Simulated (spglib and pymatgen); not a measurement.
An unreduced description of a crystal follows.

```yaml
crystal:
  lattice:
    - [3.75488, -6.50364, 0.00000]
    - [-3.75488, 6.50364, 3.56780]
    - [-7.50976, 0.00000, 3.56780]
  atoms:
    - { symbol: As, position: [0.15055, 0.88590, 0.51124] }
    - { symbol: As, position: [0.81721, 0.21923, 0.17790] }
    - { symbol: Co, position: [0.98388, 0.05257, 0.84457] }
    - { symbol: Zr, position: [0.56999, 0.63868, 0.25846] }
    - { symbol: Zr, position: [0.98388, 0.46646, 0.43068] }
    - { symbol: Zr, position: [0.48388, 0.30662, 0.09052] }
    - { symbol: Zr, position: [0.39777, 0.05257, 0.84457] }
    - { symbol: Zr, position: [0.23793, 0.55257, 0.84457] }
    - { symbol: Zr, position: [0.72983, 0.79852, 0.59862] }
```

What is the symmetry of this crystal? Give space group, standard cell and sites.

Hexagonal, point group -6m2, Pearson symbol hP9; the primitive cell holds 9 atoms. Sites, in one of the equivalent choices of origin:

Space group P-62m (No. 189); a = b = 7.510 Å, c = 3.568 Å, α = β = 90.00°, γ = 120.00°

```json
[
 {"atom": "Zr", "site": "3f", "symmetry": "m2m", "x": "0.0000", "y": "0.2460", "z": "0.0000"},
 {"atom": "Zr", "site": "3g", "symmetry": "m2m", "x": "0.4139", "y": "0.4139", "z": "0.5000"},
 {"atom": "Co", "site": "1b", "symmetry": "-62m", "x": "0.0000", "y": "0.0000", "z": "0.5000"},
 {"atom": "As", "site": "2c", "symmetry": "-6..", "x": "0.3333", "y": "0.6667", "z": "0.0000"}
]
```

Structure: Materials Project mp-29135, relaxed with DFT. By spglib and pymatgen, symprec 0.01 Å.
